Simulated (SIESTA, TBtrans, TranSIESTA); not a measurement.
# TZP against a PBE, DZP reference: atomic chains with a guest or a stretched bond

How far does the conductance move between the reference level (PBE, DZP, open boundaries) and TZP, and what does the change save or cost?

How it was computed: SIESTA 5.4.2 with TranSIESTA and TBtrans: numerical atomic orbitals, PseudoDojo norm-conserving files converted to PSML, energy shift 0.01 Ry unless named, half-infinite leads by self-energies, 300 K. The conductance is the thermal mean of T(E) in units of G0 = 2e²/h for one cell. Reference: PBE, DZP, open boundaries. Compared level: three orbitals a valence shell with polarisation. Both levels of a row ran on one geometry, relaxed or as built as listed.

The runs side by side:

| row | junction | relaxed | channels of the lead, reference | G (G0), reference | G (G0), TZP | ratio | r.m.s. difference of T(E), ±0.6 eV | core-min, reference | core-min, TZP |
| --- | --- | --- | --- | --- | --- | --- | --- | --- | --- |
| 1 | Rh chain with one Se atom in line | no | 5.99 | 2.79 | 2.79 | 0.998 | 0.0068 | 4.1 | 4.8 |
| 2 | 2 Pb atoms in a Pt chain | no | 4.00 | 2.44 | 2.45 | 1.00 | 0.0080 | 1.9 | 2.4 |
| 3 | Pb chain with one Pt atom in line | no | 3.00 | 2.22 | 2.22 | 1.00 | 0.017 | 2.7 | 3.0 |
| 4 | BN in line between two Pt chains | no | 4.00 | 1.92 | 1.93 | 1.00 | 0.0071 | 1.8 | 2.3 |
| 5 | 5 Sb atoms in an Fe chain | no | 2.50 | 1.77 | 1.79 | 1.01 | 0.012 | 3.9 | 5.1 |
| 6 | C8 chain between two In chains | yes | 3.00 | 1.16 | 1.15 | 0.989 | 0.0073 | 2.9 | 3.4 |
| 7 | C3 chain between two Ga chains | yes | 3.00 | 1.04 | 1.03 | 0.994 | 0.0054 | 2.1 | 2.5 |
| 8 | Cu chain with an N atom bridging one bond | no | 1.00 | 0.972 | 0.975 | 1.00 | 0.011 | 2.2 | 2.8 |
| 9 | Li chain with one B atom in line | no | 1.00 | 0.169 | 0.165 | 0.974 | 0.0054 | 2.2 | 3.3 |

**Reading.** 9 of the 9 junctions come within 10 % of PBE with DZP, and 9 within a factor of 2. The geometric mean of the ratios, exp of the mean of their logarithms, is exp(−0.003) = 0.997; ratios over 1.02: 0, under 0.98: 1; without the row that departs most the mean is 1.00. The largest departure in the logarithm is row 9 (Li chain with one B atom in line), a ratio of 0.974. The cost is 1.1 to 1.5 times that of the reference, 1.3 at the median. DZP stays within 10 % of it on these junctions.

**Limits.** DZP is a reference here, not the truth: the basis is incomplete, most of all across vacuum, semilocal functionals misplace levels, and spin-orbit coupling is left out. Row 5 is spin-polarised from a ferromagnetic start (T and channels are means of the spins), the others not, though low-coordinated Pt and Rh can carry moments. Lone O2, N, B, C or O guests can be open-shell. Times come from shared hosts. Of the 420 sessions of this class, the number left out whole is 136, for an early edition of the runs, faulty files, no convergence, a gapped lead or one at a band edge, G over 15 % from T(E_F), a Fermi level near vacuum, forces over 9 eV/Å or a relaxation far from its end, over 0.1 electron out of balance, couplings past the next layer or a poor join to the electrodes, a rerun that disagreed, or no guest. 63 sessions, partly the same, have records that are kept apart from joined tables.

Wall times in the study that this comes from, which may hold more runs than are used here, on shared hosts:

| program | run | level | formula | atoms | k-mesh | basis | transverse mesh | hardware | runs | wall time |
| --- | --- | --- | --- | --- | --- | --- | --- | --- | --- | --- |
| SIESTA | SCF | PBE | Rh; Ga; Cu | 3 to 4 | 1×1×2 | DZP; TZP | 1×1 | 2 MPI ranks of Arm Neoverse V1 | 6 | 6.3 to 9.8 s each |
| TranSIESTA | SCF | PBE | Rh12Se; Ga10C3; Cu12N | 13 | 1×1×2 | DZP; TZP | 1×1 | 2 MPI ranks of Arm Neoverse V1 | 6 | 55 s to 2 min each |
| TBtrans | transmission | PBE | Rh12Se; Ga10C3; Cu12N | 13 | 1×1×2 | DZP; TZP | 1×1 | 2 MPI ranks of Arm Neoverse V1 | 6 | 2.5 to 10 s each |
| SIESTA | SCF | PBE | Pt; Pb; Li | 3 to 4 | 1×1×2 | DZP; TZP | 1×1 | 2 MPI ranks of Arm Neoverse V2 | 8 | 4.5 to 9.3 s each |
| TranSIESTA | SCF | PBE | various | 11 to 14 | 1×1×2 | DZP; TZP | 1×1 | 2 MPI ranks of Arm Neoverse V2 | 8 | 42 to 93 s each |
| TBtrans | transmission | PBE | various | 11 to 14 | 1×1×2 | DZP; TZP | 1×1 | 2 MPI ranks of Arm Neoverse V2 | 8 | 0.69 to 8.4 s each |
| SIESTA | SCF | PBE, spin-polarised | Fe | 4 | 1×1×2 | DZP; TZP | 1×1 | 4 MPI ranks of Arm Neoverse V2 | 2 | 4.5 to 5.3 s each |
| TranSIESTA | SCF | PBE, spin-polarised | Fe12Sb5 | 17 | 1×1×2 | DZP; TZP | 1×1 | 4 MPI ranks of Arm Neoverse V2 | 2 | 49 to 62 s each |
| TBtrans | transmission | PBE, spin-polarised | Fe12Sb5 | 17 | 1×1×2 | DZP; TZP | 1×1 | 4 MPI ranks of Arm Neoverse V2 | 2 | 4.4 to 8.8 s each |
| SIESTA | relaxation | PBE | In5C4 | 18 | 1×1×3 | DZP | – | 4 MPI ranks of Arm Neoverse V1 | 1 | 5.3 min |
| SIESTA | SCF | PBE | In | 3 | 1×1×2 | DZP; TZP | 1×1 | 4 MPI ranks of Arm Neoverse V1 | 2 | 4 to 4.6 s each |
| TranSIESTA | SCF | PBE | In5C4 | 18 | 1×1×2 | DZP; TZP | 1×1 | 4 MPI ranks of Arm Neoverse V1 | 2 | 37 to 45 s each |
| TBtrans | transmission | PBE | In5C4 | 18 | 1×1×2 | DZP; TZP | 1×1 | 4 MPI ranks of Arm Neoverse V1 | 2 | 1.6 to 2.3 s each |
| SIESTA | relaxation | PBE | Ga10C3 | 13 | 1×1×4 | DZP | – | 2 MPI ranks of Arm Neoverse V1 | 1 | 6 min |

Each time is that of one step. Some steps read the files of earlier runs, which need not all be listed here.
